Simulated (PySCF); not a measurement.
Gas-phase reaction: Al2O2 + 2 AlCl3 + 2 HCl → 2 AlCl2OH + 2 AlCl2

Method: PySCF energies plus ideal-gas RRHO corrections (1 bar). S°(298 K) at PBE0/def2-TZVP differs from the NASA 1993 table for Al2O2 (-11 J/mol/K); whether the harmonic model or the table's entry is off was not settled. † marks an energy on the PBE0/def2-TZVP geometry and frequencies; other levels use their own. CCSD(T) freezes the core. 6-31G* has spherical d functions here. Open shells (unrestricted): AlCl2 (multiplicity 2); the rest are closed-shell singlets. B3LYP is the form with VWN-RPA correlation. AlCl2OH: computed as isolated molecules; such fragments, hydroxides, amides, oligomers or adducts are transient or little studied in the gas. CCSD(T) isn't extrapolated to the basis-set limit; its ΔH°(298 K) is -150.2 kJ in def2-SVP and -151.1 kJ in def2-TZVPP. The harmonic model lacks anharmonicity and excited electronic states, which grow with temperature; levels with a mode under 35 cm⁻¹ are left out. Strong static correlation: Al2O2. Warning, large T1 diagnostic: Al2O2 (CCSD(T)/def2-TZVPP†).

ΔH° and ΔS° at 298 K: B3LYP/6-31G* -182 kJ, -44 J/K; B3LYP/def2-TZVP† -183 kJ, -45 J/K; BLYP/def2-TZVP† -142 kJ, -45 J/K; CCSD(T)/def2-TZVPP† -151 kJ, -45 J/K.

**Question.** With the heat capacities included, give log10 K (1 bar) at 800, 1000, 1600, 1800, 2000 K from B3LYP/6-31G*, B3LYP/def2-TZVP†, BLYP/def2-TZVP†, CCSD(T)/def2-TZVPP†.

**Answer.** 
```csv
T (K),B3LYP/6-31G*,B3LYP/def2-TZVP†,BLYP/def2-TZVP†,CCSD(T)/def2-TZVPP†
800,9.6,9.7,7.0,7.6
1000,7.3,7.3,5.2,5.7
1600,3.8,3.8,2.5,2.8
1800,3.2,3.2,2.0,2.3
2000,2.6,2.7,1.6,1.8
```
